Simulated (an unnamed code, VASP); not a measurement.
# Cross-check of HfH3 between VASP and the unnamed code, part 2 of 2

Wanted: the spread between two codes on one cell, functional and k mesh. The cell is taken from a series of runs on this material, whose earlier steps may have relaxed, scaled, displaced or heated it; both programs get it as it stands.

VASP 6.6.1 and the unnamed code.

So far: The starting structure; VASP: relaxation of cell and atoms, PBEsol; the unnamed code: relaxation of cell and atoms, PBEsol; Differences.

## (5) the unnamed code: zone-centre phonons, PBEsol

Level of this step: the unnamed code beside VASP: Kohn-Sham DFT, plane waves, PBEsol (unnamed code).

Second derivatives magnify differences that forces hide, and they need a tight electronic threshold.

The cell is taken from a series of runs on this material, whose earlier steps may have relaxed, scaled, displaced or heated it; both programs get it as it stands.

The input, input.yaml:

```yaml
crystal:
  lattice:
    - [3.0570214369, 0.0, 0.0]
    - [0.0, 3.0570214369, 0.0]
    - [0.0, 0.0, 3.0570214369]
  atoms:
    - { symbol: Hf, position: [0.0, 0.0, 0.0] }
    - { symbol: H, position: [0.0, 0.5, 0.5] }
    - { symbol: H, position: [0.5, 0.0, 0.5] }
    - { symbol: H, position: [0.5, 0.5, 0.0] }
kpoints:
  mp_grid: { grid: [12, 12, 12] }
hamiltonian:
  xc: pbesol
scf:
  occupations: { method: methfessel_paxton, width: 0.15 }
output:
  eigenvalues: true
phonons:
  method: dfpt
```

On the command line:

```bash
$ dft run input.yaml --threads 4 --pin off --max-ram 7168MiB --backend cpu --events-out ev --progress --plain --runs-dir out
```

Numbers of over 12 decimals in the logs are rounded to 6 here.

Output:

```text
zone centre: on kpoints.mp_grid the ground state, and the responses unless they are solved on pairs of k-points, stand on 343 of the mesh's 1728 k-points, reduced under 8 symmetry operations, with k and −k counted as one. Each operation leaves every solved displacement unchanged or reverses it
[...]
Crystal: 4 atoms, lattice volume = 28.569 Å³
[...]
k mesh reduced under 8 symmetry operations, with k and −k counted as one. Each operation leaves every solved displacement unchanged or reverses it
  ASR residual: 8.861e-5 → 0.000e0 eV/Å²; symmetrization residual: 1.253e-7 eV/Å²
  ASR residual per site (eV/Å²): 2.02e-6 8.86e-5 8.86e-5 8.86e-5
  Γ frequencies (cm⁻¹): 0.00 0.00 0.00 722.09 722.09 722.09 966.18 966.18 966.18 1047.39 1047.39 1047.39
  non-analytic LO–TO correction: not included (Born effective charges unavailable; polar crystals: no LO–TO splitting at Γ)
[key lines of the parts left out:]
SCF converged after 7 iterations
Free energy (F): -15646.168225 eV
Fermi energy:    17.023552 eV
```

The job ended after 21 s (4 threads of Arm Neoverse V1, shared host; peak memory 0.83 GiB).

## (6) VASP: zone-centre phonons, PBEsol

The same cell, functional, mesh and smearing now go to VASP, with its own data sets.

The input, INCAR:

```
SYSTEM = HfH3
PREC = Accurate
ENCUT = 500
EDIFF = 1E-08
NELM = 120
ISMEAR = 1
SIGMA = 0.15
LREAL = .FALSE.
ALGO = Normal
GGA = PS
NBANDS = 12
LASPH = .TRUE.
LORBIT = 11
LWAVE = .FALSE.
LCHARG = .FALSE.
ISIF = 2
IBRION = 8
GGA_COMPAT = .FALSE.
KPAR = 2
```

The input, POSCAR:

```
HfH3
1.0
    3.0570214369      0.0000000000      0.0000000000
    0.0000000000      3.0570214369      0.0000000000
    0.0000000000      0.0000000000      3.0570214369
Hf H
1 3
Direct
    0.0000000000      0.0000000000      0.0000000000
    0.0000000000      0.5000000000      0.5000000000
    0.5000000000      0.0000000000      0.5000000000
    0.5000000000      0.5000000000      0.0000000000
```

The input, KPOINTS:

```
Automatic mesh
0
Gamma
12 12 12
0 0 0
```

Potentials, in the order of the species: Hf_pv and H (PBE family, release 64).

On the command line:

```bash
$ mpirun -np 2 vasp_std
```

Output:

```text
[banner, memory and clock lines left out]
running    2 mpi-ranks, on    1 nodes
[...]
[... a notice as in an earlier step ...]

 LDA part: xc-table for (Slater+PW92), standard interpolation
 POSCAR, INCAR and KPOINTS ok, starting setup
[...]
entering main loop
       N       E                     dE             d eps       ncg     rms          rms(c)
DAV:   1     0.141651540466E+02    0.14165E+02   -0.66032E+03  2016   0.933E+02
DAV:   2    -0.216846127478E+02   -0.35850E+02   -0.34067E+02  2492   0.189E+02
DAV:   3    -0.227538245848E+02   -0.10692E+01   -0.10584E+01  2548   0.234E+01
DAV:   4    -0.227599978344E+02   -0.61732E-02   -0.61690E-02  2284   0.202E+00
[...]
DAV:  13    -0.216234895424E+02    0.85326E-07   -0.33934E-07  2208   0.504E-03    0.181E-02
DAV:  14    -0.216234895844E+02   -0.41927E-07   -0.12453E-07  2404   0.291E-03    0.450E-03
DAV:  15    -0.216234895870E+02   -0.26109E-08   -0.47338E-09  1124   0.634E-04
   1 F= -.21623490E+02 E0= -.21623449E+02  d E =-.121174E-03
[...]
RMM:   7    -0.155215695076E-01   -0.26972E-05   -0.98416E-09  8117   0.639E-04    0.133E-04
RMM:   8    -0.155211965092E-01    0.37300E-06    0.47762E-09  7989   0.165E-04    0.124E-04
RMM:   9    -0.155212018578E-01   -0.53486E-08   -0.16692E-10  8105   0.571E-05    0.216E-05
 first order change of Fermi-energy  -0.15056E-03
 force on displaced ion       2 direction 1 :  -2.960  -0.000  -0.000
 Linear response progress:
  Degree of freedom:   3/  3
       N       E                     dE             d eps       ncg     rms          rms(c)
RMM:   1    -0.162740366831E-01   -0.16274E-01    0.80059E-03 16685   0.726E-01
RMM:   2    -0.162498977907E-01    0.24139E-04   -0.43211E-04 13622   0.118E-01    0.277E-01
RMM:   3    -0.165425887701E-01   -0.29269E-03   -0.12466E-04 11876   0.606E-02    0.146E-01
RMM:   4    -0.171853363459E-01   -0.64275E-03   -0.12672E-04 12903   0.572E-02    0.907E-03
[...]
RMM:  10    -0.172541476732E-01    0.65604E-07   -0.29995E-10 14812   0.296E-05    0.300E-05
RMM:  11    -0.172541326272E-01    0.15046E-07   -0.75905E-10 14630   0.110E-05    0.474E-06
RMM:  12    -0.172541298494E-01    0.27778E-08    0.32925E-10 13092   0.325E-06    0.144E-06
 first order change of Fermi-energy   0.80239E-04
 force on displaced ion       2 direction 2 :   0.000  -3.277   0.000
 Linear response finished
```

Hardware: 2 MPI ranks of AMD EPYC 9R45 (Zen 5), shared host.

From OUTCAR (step 6):

```text
  Total       -0.1538589     -0.1538589     -0.1538589      0.0000000      0.0000000      0.0000000
  in kB       -8.6285503     -8.6285503     -8.6285503      0.0000000      0.0000000      0.0000000
  external PRESSURE =      -8.6285503 kB  Pullay stress =       0.0000000 kB

 POSITION                                       TOTAL-FORCE (eV/Angst)
 -----------------------------------------------------------------------------------
      0.00000      0.00000      0.00000         0.000000      0.000000      0.000000
      0.00000      1.52851      1.52851         0.000000      0.000000      0.000000
      1.52851      0.00000      1.52851         0.000000      0.000000      0.000000
      1.52851      1.52851      0.00000         0.000000      0.000000      0.000000
 -----------------------------------------------------------------------------------
    total drift:                                0.000000      0.000000     -0.000000

[... 1 part as in an earlier step ...]

[... 1 further part left out ...]
```

## (7) Comparison

What differs besides the data sets and the points named for the pairs above, as far as they apply: the data sets hold 29 valence electrons in the unnamed code (on its default PAW (the set named soft_2) files) and 13 in VASP. Total energies have different zeros and are not compared.

Compared:

```csv
quantity,unnamed code,VASP,difference
optical mode 1 to 3 (cm⁻¹),722.1,728.1,-0.83 %
optical mode 4 to 6 (cm⁻¹),966.2,973.9,-0.79 %
optical mode 7 to 9 (cm⁻¹),1047.4,1057.2,-0.93 %
```

Modes are paired by rising frequency, not by their patterns, so a pair may set unlike modes beside each other; they are those without the splitting of longitudinal modes.

## (8) Outcome

```json
{
 "difference in volume (relaxation of cell and atoms, PBEsol)": "0.55 %",
 "r.m.s. difference of the optical zone-centre modes, each program's sorted by frequency (zone-centre phonons, PBEsol)": "8.0 cm⁻¹",
 "difference in optical mode 7 to 9 (zone-centre phonons, PBEsol)": "-0.9 %"
}
```

**Reading.** The difference in volume is 0.55 % (relaxation of cell and atoms, PBEsol), within the 1.2 % picked in this series as the mark of a large difference, as far as the stopping tolerances let one tell. The data sets hold unlike numbers of valence electrons (29 in the unnamed code and 13 in VASP), so part of the differences may come from the potentials. Among the rows given in per cent, the largest difference of the zone-centre phonons, PBEsol pair is in optical mode 7 to 9, -0.9 %. 1 further pair of this series is not shown here. How closely two codes agree says nothing of how well the functional describes the real material.

[Lines on the potential files, build, host, timing and source positions are cut from VASP's logs without a mark.]

[Logs are printed without paths, hosts, clocks, repeated set-up lines and the standing remarks that a program may print on its own settings, such as how far it seeks lower states.]

[Hosts, paths, dates, database ids (printed as entryN), source tags and the programs' standing remarks are cut or masked in the printed files.]

[VASP runs that did not converge can be left out without a line of their own.]
